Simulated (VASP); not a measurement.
# CrTe2 with PBEsol + D3(BJ) + U: from relaxation to properties, part 2 of 11

Aim: relax CrTe2, then compute properties on the relaxed cell. The start is a computed cell from the Materials Project.

VASP 6.6.1, plane waves and PAW; the level of theory is named at each step.

Still holding for the runs below: The k-mesh is coarse for a metal. A U on the itinerant d states of such a compound is hard to justify; it moves the bands at the Fermi level and favours large moments.

So far. Step 2 (Magnetic start: ferromagnetic): The run ends ferromagnetic with a largest moment of 3.41 μB, and the mesh shows no gap.

**3. Magnetic start: antiferromagnetic, q = (0, 0, 1/2)**

This step: PBEsol with D3(BJ), DFT+U (Cr d 4 eV), spin-polarised from an antiferromagnetic start; plane waves and PAW (Cr_pv, Te) (VASP 6.6.1).

System of this step: CrTe2. Symmetry: P-3m1, No. 164, trigonal system. Conventional cell: a = 3.863 Å, b = 3.863 Å, c = 6.200 Å, α = 90.00°, β = 90.00°, γ = 120.00°. Nearest to Cr lie 6 Te at 2.71 Å. Te has 3 Cr at 2.71 Å nearest. Farther neighbours and most contacts between anions are not listed.

Next, a pattern with opposite moments, which needs a doubled cell; q is given in the reciprocal vectors of the primitive cell.

File INCAR:

```
SYSTEM = CrTe2
PREC = Accurate
ENCUT = 400
EDIFF = 1E-06
NELM = 100
ISMEAR = 0
SIGMA = 0.05
LREAL = .FALSE.
ALGO = Normal
GGA = PS
IVDW = 12
NBANDS = 33
ISPIN = 2
MAGMOM = 3 -3 0 0 0 0
LDAU = .TRUE.
LDAUTYPE = 2
LDAUL = 2 -1
LDAUU = 4 0
LDAUJ = 0 0
LDAUPRINT = 1
LASPH = .TRUE.
LMAXMIX = 4
LORBIT = 11
LWAVE = .FALSE.
LCHARG = .FALSE.
KPAR = 8
ISIF = 2
```

File POSCAR:

```
CrTe2
1.0
    3.8632595901      0.0000000000      0.0000000000
   -1.9316297951      3.3456809465      0.0000000000
    0.0000000000      0.0000000000     12.3991064244
Cr Te
2 4
Direct
    0.0000000000      0.0000000000      0.2500000000
    0.0000000000      0.0000000000      0.7500000000
    0.3333333300      0.6666666700      0.1260622650
    0.3333333300      0.6666666700      0.6260622650
    0.6666666700      0.3333333300      0.3739377350
    0.6666666700      0.3333333300      0.8739377350
```

File KPOINTS:

```
Automatic mesh
0
Gamma
7 7 2
0 0 0
```

The projector-augmented-wave data sets are Cr_pv and Te (PBE family, release 64).

Launch:

```bash
> mpirun -np 8 vasp_std
```

Output:

```text
[banner, memory and clock lines left out]
running    8 mpi-ranks, on    1 nodes
 distrk:  each k-point on    1 cores,    8 groups
 distr:  one band on    1 cores,    1 groups

 POSCAR found type information on POSCAR CrTe
 POSCAR found :  2 types and       6 ions
 [... a notice as in an earlier step ...]

 [... a notice as in an earlier step ...]

 LDA part: xc-table for (Slater+PW92), standard interpolation
 POSCAR, INCAR and KPOINTS ok, starting setup
 FFT: planning ... GRIDC
 FFT: planning ... GRID_SOFT
 FFT: planning ... GRID
 WAVECAR not read
 entering main loop
       N       E                     dE             d eps       ncg     rms          rms(c)
DAV:   1     0.323885805978E+03    0.32389E+03   -0.20395E+04  2464   0.108E+03
DAV:   2    -0.394493468590E+01   -0.32783E+03   -0.31298E+03  2243   0.290E+02
DAV:   3    -0.296880551940E+02   -0.25743E+02   -0.24078E+02  2771   0.770E+01
DAV:   4    -0.304729589421E+02   -0.78490E+00   -0.78026E+00  2552   0.128E+01
DAV:   5    -0.304924818733E+02   -0.19523E-01   -0.19516E-01  2988   0.222E+00    0.209E+01
DAV:   6    -0.398814764358E+02   -0.93890E+01   -0.64568E+01  2545   0.647E+01    0.363E+01
DAV:   7    -0.290515424202E+02    0.10830E+02   -0.46400E+01  2617   0.585E+01    0.112E+01
DAV:   8    -0.298827150200E+02   -0.83117E+00   -0.36114E+00  2353   0.877E+00    0.527E+00
DAV:   9    -0.300792168133E+02   -0.19650E+00   -0.49977E-01  2699   0.499E+00    0.304E+00
DAV:  10    -0.300532834882E+02    0.25933E-01   -0.29056E-01  2730   0.434E+00    0.200E+00
DAV:  11    -0.300751636571E+02   -0.21880E-01   -0.38922E-02  2507   0.158E+00    0.155E+00
DAV:  12    -0.300984468362E+02   -0.23283E-01   -0.17078E-02  2658   0.902E-01    0.109E+00
DAV:  13    -0.301007478569E+02   -0.23010E-02   -0.12527E-02  2709   0.783E-01    0.628E-01
DAV:  14    -0.300994658809E+02    0.12820E-02   -0.33665E-03  2569   0.506E-01    0.388E-01
DAV:  15    -0.300996375377E+02   -0.17166E-03   -0.16441E-03  2755   0.274E-01    0.152E-01
DAV:  16    -0.300996829318E+02   -0.45394E-04   -0.21032E-04  2362   0.796E-02    0.661E-02
DAV:  17    -0.300996853930E+02   -0.24611E-05   -0.41764E-05  2667   0.498E-02    0.480E-02
DAV:  18    -0.300996940784E+02   -0.86855E-05   -0.93335E-06  2423   0.244E-02    0.288E-02
DAV:  19    -0.300996963171E+02   -0.22387E-05   -0.75614E-06  2638   0.235E-02    0.631E-03
DAV:  20    -0.300996970075E+02   -0.69033E-06   -0.16296E-06  1907   0.846E-03
   1 F= -.32846645E+02 E0= -.32844569E+02  d E =-.415112E-02  mag=     0.0000
```

It took 73 s on 8 MPI ranks of Intel Xeon Platinum 8259CL at 2.50GHz (Skylake/Cascade Lake), shared host; peak memory 2.9 GiB.

From OUTCAR (step 3):

```text
  LATTYP: Found a hexagonal cell.
 ALAT       =     3.8632595901
 C/A-ratio  =     3.2094934692

The static configuration has the point symmetry D_3d.

 Found     16 irreducible k-points:

   k-points           NKPTS =     16   k-points in BZ     NKDIM =     16   number of bands    NBANDS=     33

   dimension x,y,z NGX =    28 NGY =   28 NGZ =   84
   dimension x,y,z NGXF=    56 NGYF=   56 NGZF=  168

   ENCUT  =  400.0 eV  29.40 Ry    5.42 a.u.   6.30  6.30 20.22*2*pi/ulx,y,z

   NELECT =      48.0000    total number of electrons

atom =   1  type =  1  l = 2

 onsite density matrix

spin component  1

  0.7865 -0.0000  0.0000 -0.1528  0.0000
 -0.0000  0.6602 -0.0000 -0.0000 -0.1528
  0.0000 -0.0000  0.8850 -0.0000  0.0000
 -0.1528 -0.0000 -0.0000  0.6602  0.0000
  0.0000 -0.1528  0.0000  0.0000  0.7865

spin component  2

  0.0695  0.0000  0.0000  0.0609  0.0000
  0.0000  0.1133  0.0000 -0.0000  0.0609
  0.0000  0.0000  0.0246  0.0000  0.0000
  0.0609 -0.0000  0.0000  0.1133 -0.0000
  0.0000  0.0609  0.0000 -0.0000  0.0695

 occupancies and eigenvectors

  o =  0.0246  v =  0.0000  0.0000  0.0000  0.0000  0.0000 -0.0000  0.0000  1.0000  0.0000 -0.0000      0.0000  0.0000  0.0000  0.0000  0.0000  0.0000  0.0000  0.0000  0.0000  0.0000
  o =  0.0267  v =  0.0000  0.0000  0.0000  0.0000  0.0000 -0.7687  0.1968 -0.0000  0.5404 -0.2800      0.0000  0.0000  0.0000  0.0000  0.0000  0.0000  0.0000  0.0000  0.0000  0.0000
  o =  0.0267  v =  0.0000  0.0000  0.0000  0.0000  0.0000 -0.2800 -0.5404  0.0000  0.1968  0.7687      0.0000  0.0000  0.0000  0.0000  0.0000  0.0000  0.0000  0.0000  0.0000  0.0000
  o =  0.1561  v =  0.0000  0.0000  0.0000  0.0000  0.0000 -0.5404 -0.2799 -0.0000 -0.7687 -0.1968      0.0000  0.0000  0.0000  0.0000  0.0000  0.0000  0.0000  0.0000  0.0000  0.0000
  o =  0.1561  v =  0.0000  0.0000  0.0000  0.0000  0.0000  0.1968 -0.7687 -0.0000  0.2799 -0.5404      0.0000  0.0000  0.0000  0.0000  0.0000  0.0000  0.0000  0.0000  0.0000  0.0000
  o =  0.5580  v =  0.5223  0.2845 -0.0000  0.7811  0.1902  0.0000  0.0000  0.0000  0.0000  0.0000      0.0000  0.0000  0.0000  0.0000  0.0000  0.0000  0.0000  0.0000  0.0000  0.0000
  o =  0.5580  v =  0.1902 -0.7811  0.0000  0.2845 -0.5223  0.0000  0.0000  0.0000  0.0000  0.0000      0.0000  0.0000  0.0000  0.0000  0.0000  0.0000  0.0000  0.0000  0.0000  0.0000
  o =  0.8850  v =  0.0000 -0.0000 -1.0000 -0.0000  0.0000  0.0000  0.0000  0.0000  0.0000  0.0000      0.0000  0.0000  0.0000  0.0000  0.0000  0.0000  0.0000  0.0000  0.0000  0.0000
  o =  0.8887  v =  0.7811 -0.1902  0.0000 -0.5223  0.2845  0.0000  0.0000  0.0000  0.0000  0.0000      0.0000  0.0000  0.0000  0.0000  0.0000  0.0000  0.0000  0.0000  0.0000  0.0000
  o =  0.8887  v = -0.2845 -0.5223  0.0000  0.1902  0.7811  0.0000  0.0000  0.0000  0.0000  0.0000      0.0000  0.0000  0.0000  0.0000  0.0000  0.0000  0.0000  0.0000  0.0000  0.0000

atom =   2  type =  1  l = 2

 onsite density matrix

spin component  1

spin component  2

 occupancies and eigenvectors

  o =  0.0246  v = -0.0000  0.0000  1.0000  0.0000 -0.0000  0.0000  0.0000  0.0000  0.0000  0.0000      0.0000  0.0000  0.0000  0.0000  0.0000  0.0000  0.0000  0.0000  0.0000  0.0000
  o =  0.0267  v = -0.7686  0.1970 -0.0000  0.5403 -0.2802  0.0000  0.0000  0.0000  0.0000  0.0000      0.0000  0.0000  0.0000  0.0000  0.0000  0.0000  0.0000  0.0000  0.0000  0.0000
  o =  0.0267  v = -0.2802 -0.5403  0.0000  0.1970  0.7686  0.0000  0.0000  0.0000  0.0000  0.0000      0.0000  0.0000  0.0000  0.0000  0.0000  0.0000  0.0000  0.0000  0.0000  0.0000
  o =  0.1561  v = -0.5404 -0.2799 -0.0000 -0.7687 -0.1968  0.0000  0.0000  0.0000  0.0000  0.0000      0.0000  0.0000  0.0000  0.0000  0.0000  0.0000  0.0000  0.0000  0.0000  0.0000
  o =  0.1561  v =  0.1968 -0.7687 -0.0000  0.2799 -0.5404  0.0000  0.0000  0.0000  0.0000  0.0000      0.0000  0.0000  0.0000  0.0000  0.0000  0.0000  0.0000  0.0000  0.0000  0.0000
  o =  0.5580  v =  0.0000  0.0000  0.0000  0.0000  0.0000  0.5223  0.2845 -0.0000  0.7811  0.1902      0.0000  0.0000  0.0000  0.0000  0.0000  0.0000  0.0000  0.0000  0.0000  0.0000
  o =  0.5580  v =  0.0000  0.0000  0.0000  0.0000  0.0000  0.1902 -0.7811  0.0000  0.2845 -0.5223      0.0000  0.0000  0.0000  0.0000  0.0000  0.0000  0.0000  0.0000  0.0000  0.0000
  o =  0.8850  v =  0.0000  0.0000  0.0000  0.0000  0.0000  0.0000 -0.0000 -1.0000 -0.0000  0.0000      0.0000  0.0000  0.0000  0.0000  0.0000  0.0000  0.0000  0.0000  0.0000  0.0000
  o =  0.8887  v =  0.0000  0.0000  0.0000  0.0000  0.0000  0.7811 -0.1902  0.0000 -0.5223  0.2844      0.0000  0.0000  0.0000  0.0000  0.0000  0.0000  0.0000  0.0000  0.0000  0.0000
  o =  0.8887  v =  0.0000  0.0000  0.0000  0.0000  0.0000 -0.2844 -0.5223  0.0000  0.1902  0.7811      0.0000  0.0000  0.0000  0.0000  0.0000  0.0000  0.0000  0.0000  0.0000  0.0000

 E-fermi :   5.8098

 spin component 1
 k-point     1 :       0.0000    0.0000    0.0000
  band No.  band energies     occupation
    ...
     16       3.8910      1.00000
     17       4.1322      1.00000
     18       4.5777      1.00000
     19       5.0764      1.00000
     20       5.0764      1.00000
     21       6.6769      0.00000
     22       6.6769      0.00000
     23       7.0117      0.00000
     24       7.0117      0.00000
     25       7.3068      0.00000
    ...

 k-point     2 :       0.1429   -0.0000    0.0000
  band No.  band energies     occupation
    ...
     17       3.9910      1.00000
     18       4.3044      1.00000
     19       5.0032      1.00000
     20       5.0241      1.00000
     21       5.4625      1.00000
     22       6.0223      0.00000
     23       6.2521      0.00000
     24       6.6089      0.00000
     25       6.9199      0.00000
     26       7.7728      0.00000
    ...

 k-point     3 :       0.2857    0.0000    0.0000
  band No.  band energies     occupation
    ...
     19       4.0225      1.00000
     20       4.8424      1.00000
     21       5.0146      1.00000
     22       5.2726      1.00000
     23       5.5251      1.00000
     24       5.8183      0.40499
     25       5.8359      0.23005
     26       7.4609      0.00000
     27       8.2143      0.00000
     28       8.5737      0.00000
    ...

 k-point     4 :       0.4286    0.0000    0.0000
  band No.  band energies     occupation
    ...
     21       4.6946      1.00000
     22       4.8580      1.00000
     23       5.0198      1.00000
     24       5.1815      1.00000
     25       5.3736      1.00000
     26       7.6251      0.00000
     27       8.1253      0.00000
     28       8.2570      0.00000
     29       9.8334      0.00000
     30       9.8762      0.00000
    ...

 Edisp (eV)   -2.74695

  Total      -2.22418    -2.22418    -3.28617     0.00000     0.00000    -0.00000
  in kB     -22.23578   -22.23578   -32.85277     0.00000     0.00000    -0.00000
  external pressure =      -25.77 kB  Pullay stress =        0.00 kB

  energy-cutoff  :      400.00
  volume of cell :      160.26
      direct lattice vectors                 reciprocal lattice vectors
     3.863259590  0.000000000  0.000000000     0.258848772  0.149446408  0.000000000
    -1.931629795  3.345680946  0.000000000     0.000000000  0.298892816  0.000000000
     0.000000000  0.000000000 12.399106424     0.000000000  0.000000000  0.080650973

 POSITION                                       TOTAL-FORCE (eV/Angst)
 -----------------------------------------------------------------------------------
      0.00000      0.00000      3.09978        -0.000000      0.000000      0.000000
      0.00000      0.00000      9.29933        -0.000000      0.000000      0.000000
     -0.00000      2.23045      1.56306        -0.000000     -0.000000     -0.374749
     -0.00000      2.23045      7.76261        -0.000000     -0.000000     -0.374749
      1.93163      1.11523      4.63649        -0.000000      0.000000      0.374749
      1.93163      1.11523     10.83605         0.000000      0.000000      0.374749
 -----------------------------------------------------------------------------------
    total drift:                               -0.000000     -0.000000      0.000000

  FREE ENERGIE OF THE ION-ELECTRON SYSTEM (eV)
  ---------------------------------------------------
  free  energy   TOTEN  =       -32.8466445253 eV

  energy  without entropy=      -32.8424934072  energy(sigma->0) =      -32.84456897

 total charge
# of ion       s       p       d       tot
------------------------------------------
    1        0.277   6.239   4.144  10.659
    2        0.277   6.239   4.144  10.659
    3        1.389   1.954   0.034   3.378
    4        1.389   1.954   0.034   3.378
    5        1.389   1.954   0.034   3.378
    6        1.389   1.954   0.034   3.378
--------------------------------------------------
tot          6.112  20.294   8.424  34.829

 magnetization (x)
# of ion       s       p       d       tot
------------------------------------------
    1        0.044   0.035   3.376   3.456
    2       -0.044  -0.035  -3.376  -3.456
    3       -0.005  -0.247   0.007  -0.245
    4        0.005   0.247  -0.007   0.245
    5       -0.005  -0.247   0.007  -0.245
    6        0.005   0.247  -0.007   0.245
--------------------------------------------------
tot          0.000   0.000   0.000   0.000

[... 1 part as in an earlier step ...]

[... 6 further parts left out ...]
```

At this level the cell is under a tension of 2.6 GPa, so at these settings it is away from equilibrium.

This step gave:

```
SCF cycles              : 20
electrons               : 48
bands                   : 33
irreducible k-points    : 16
free energy (TOTEN)     : -32.85 eV
energy at zero smearing : -32.84 eV
Fermi energy            : 5.810 eV
pressure                : -2.577 GPa
```

Spin moment in the PAW sphere by atom:

| atom | spin moment in the PAW sphere (μB) |
| --- | --- |
| Cr1 | 3.46 |
| Cr2 | -3.46 |
| Te3 | -0.24 |
| Te4 | 0.24 |
| Te5 | -0.24 |
| Te6 | 0.24 |

Force by atom:

| atom | x (eV/Å) | y (eV/Å) | z (eV/Å) | size |
| --- | --- | --- | --- | --- |
| Cr1 | 0.000 | 0.000 | 0.000 | 0.000 |
| Cr2 | 0.000 | 0.000 | 0.000 | 0.000 |
| Te3 | 0.000 | 0.000 | -0.375 | 0.375 |
| Te4 | 0.000 | 0.000 | -0.375 | 0.375 |
| Te5 | 0.000 | 0.000 | 0.375 | 0.375 |
| Te6 | 0.000 | 0.000 | 0.375 | 0.375 |

The energy lies -8.8 meV an atom from the first pattern. The run ends antiferromagnetic with a largest moment of 3.46 μB, and the mesh shows no gap.

[end of part 2 of 11]

[Lines on the potential files, build, host, timing and source positions are cut from VASP's logs without a mark.]

[Logs are printed without paths, hosts, clocks, repeated set-up lines and the standing remarks that a program may print on its own settings, such as how far it seeks lower states.]

[Hosts, paths, dates, database ids (printed as entryN), source tags and the programs' standing remarks are cut or masked in the printed files.]

[A measured line is paired with the nearest computed mode of its activity, which favours agreement.]

[In band tables of VASP the shares of atoms and orbitals are scaled to a sum of 1 inside the atoms' spheres.]
